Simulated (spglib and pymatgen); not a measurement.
Space group Pm-3m (No. 221); a = b = c = 3.6238 Å, α = β = γ = 90.00°

| atom | site | symmetry | x | y | z |
|---|---|---|---|---|---|
| Sm | 1a | m-3m | 0.0000 | 0.0000 | 0.0000 |
| Zn | 1b | m-3m | 0.5000 | 0.5000 | 0.5000 |

What layers does a cut along (111) meet, and what is the surface unit cell?

Surface mesh 5.125 Å × 5.125 Å, angle 120.0°, area 22.75 Å². The stacking repeats (up to a lateral shift) every 2.092 Å. Layers (atoms within 0.1 Å grouped), per mesh:

```
layer  height (Å)  atoms  gap to next (Å)
-----  ----------  -----  ---------------
1            0.00     Sm             1.05
2            1.05     Zn             1.05
```

Coordinates from mp-2165 of the Materials Project (computed, not measured). Worked out with spglib and pymatgen to 0.01 Å.
